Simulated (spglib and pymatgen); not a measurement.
Simulated powder pattern, Cu Kα, λ = 1.54184 Å (kinematic, ideal powder, no thermal factors, no anomalous dispersion; the 14 strongest lines at most, above 1 %, up to 2θ = 90°):

```json
[
 {"2θ (°)": "17.92", "I/Imax (%)": "2.8"},
 {"2θ (°)": "20.72", "I/Imax (%)": "4.0"},
 {"2θ (°)": "29.46", "I/Imax (%)": "100"},
 {"2θ (°)": "42.15", "I/Imax (%)": "28"},
 {"2θ (°)": "47.41", "I/Imax (%)": "1.7"},
 {"2θ (°)": "52.26", "I/Imax (%)": "41"},
 {"2θ (°)": "61.14", "I/Imax (%)": "18"},
 {"2θ (°)": "69.30", "I/Imax (%)": "18"},
 {"2θ (°)": "77.05", "I/Imax (%)": "5.9"},
 {"2θ (°)": "84.56", "I/Imax (%)": "22"}
]
```

Task: To which candidate does the pattern belong?
A. Ba2PrNbO6, R-3, hexagonal axes (No. 148), a = b = 6.1878 Å, c = 14.9560 Å, α = β = 90.00°, γ = 120.00°
B. BaPrMn2O5, P4/mmm (No. 123), a = b = 4.0360 Å, c = 7.9421 Å, α = β = γ = 90.00°
C. Ba2PrIrO6, Fm-3m (No. 225), a = b = c = 8.5752 Å, α = β = γ = 90.00°

Result: C, Ba2PrIrO6, Fm-3m (No. 225), a = b = c = 8.5752 Å, α = β = γ = 90.00°

Other candidates: Ba2PrNbO6, DFT-relaxed, Materials Project mp-552176; BaPrMn2O5, DFT-relaxed, Materials Project mp-549776.

Structure: Materials Project mp-6135, relaxed with DFT. Analysis: spglib and pymatgen, 0.01 Å.
